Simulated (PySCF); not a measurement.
Gas-phase reaction: S₂ + 4 C₄H₁₀ (n-butane) → 2 (CH₃)₂S + 4 C₃H₇ (n-propyl)

Energies from PySCF (xtb for GFN2), thermal terms from the rigid-rotor harmonic-oscillator model, ideal gas at 1 bar. S°(298 K) at PBE0/def2-TZVP differs from the NASA 1993 table for C₄H₁₀ (n-butane) (-9 J/mol/K); whether the harmonic model or the table's entry is off was not settled. † marks an energy on the PBE0/def2-TZVP geometry and frequencies; other levels use their own. CCSD(T) freezes the core. 6-31G* has spherical d functions here. Open shells (unrestricted): S₂ (multiplicity 3), C₃H₇ (n-propyl) (multiplicity 2); the rest are closed-shell singlets. GFN2 has no spin-polarisation term. No R ln 2 is added for the mirror-image form of C₃H₇ (n-propyl). CCSD(T) isn't extrapolated to the basis-set limit. The harmonic model lacks anharmonicity and excited electronic states, which grow with temperature; levels with a mode under 35 cm⁻¹ are left out. Internal rotation in C₄H₁₀ (n-butane), (CH₃)₂S, C₃H₇ (n-propyl) is treated as a harmonic vibration of one conformer, which makes the entropy rough. Warning, point group unlike the PBE0 one: C₃H₇ (n-propyl) (GFN2-xTB).

| level | ΔE electronic, kJ | ΔH°(298 K), kJ | ΔS°(298 K), J/K | ΔG°(1000 K), kJ |
|---|---|---|---|---|
| BLYP/def2-TZVP† | 704 | 651 | 289 | 345 |
| CCSD(T)/def2-SVP† | 796 | 743 | 289 | 437 |
| GFN2-xTB | 1039 | 973 | 324 | 628 |
| HF/6-31G* | 559 | 503 | 279 | 206 |
| PBE0/def2-TZVP | 723 | 670 | 289 | 364 |
| r2SCAN/def2-TZVP† | 693 | 640 | 289 | 334 |
| ωB97M-V/def2-TZVP† | 748 | 695 | 289 | 389 |
| ωB97X-V/def2-TZVP† | 748 | 695 | 289 | 389 |
ΔH° is lowest at HF/6-31G* and highest at GFN2-xTB. No reference value is set beside these.
